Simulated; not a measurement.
An input for the program (Ba2SeS (rocksalt [001] superlattice) (P4mm)):

The structure was built from a prototype and need not be the compound's stable phase.

```yaml
crystal:
  lattice:
    - [4.5917746603, 0.0, 0.0]
    - [0.0, 4.5917746603, 0.0]
    - [0.0, 0.0, 12.9909769009]
  atoms:
    - { symbol: Ba, position: [0.0, 0.0, 0.1290893768] }
    - { symbol: S, position: [0.5, 0.5, 0.1290893768] }
    - { symbol: Ba, position: [0.5, 0.5, 0.3709106232] }
    - { symbol: S, position: [0.0, 0.0, 0.3709106232] }
    - { symbol: Ba, position: [0.0, 0.0, 0.6127318695] }
    - { symbol: Se, position: [0.5, 0.5, 0.6127318695] }
    - { symbol: Ba, position: [0.5, 0.5, 0.8709106232] }
    - { symbol: Se, position: [0.0, 0.0, 0.8709106232] }
kpoints:
  mp_grid: { grid: [4, 4, 2] }
hamiltonian:
  xc: lda
  pseudopotentials: { kind: paw, paw: { folder: soft_1 }, xc_functional: pbe }
scf:
  occupations: { method: fermi_dirac, width: 0.02 }
relax:
  f_tol: 0.015
  max_steps: 100
  cell: {}
output:
  write_density: true
  write_potential: true
  elf: true
  volumetric_format: npy
```

```sh
dft run input.yaml --threads 4 --pin off --max-ram 17510MiB --backend cpu --events-out ev --progress --plain --runs-dir out
```

Question: Estimate wall time and host memory on 4 threads of Arm Neoverse V1, shared host.

It took 21 s; on shared hardware allow 11 s to 42 s. Peak host memory was 0.66 GiB. The sizes that set the cost: 5075 plane waves a state, 12 irreducible k points and 39 SCF cycles.

[Paths, hosts, dates, memory and timing lines, banners, echoed tables and standing remarks are left out of the program output.]

[Logs are printed without paths, hosts, clocks, repeated set-up lines and the standing remarks that a program may print on its own settings, such as how far it seeks lower states.]

[Runs of the session that timed out or met a known fault of the program may be left out.]

[Cells called generated may have been cut or substituted from an entry of the Crystallography Open Database or the Materials Project.]

[Hosts, paths, dates, database ids (printed as entryN), source tags and the programs' standing remarks are cut or masked in the printed files.]
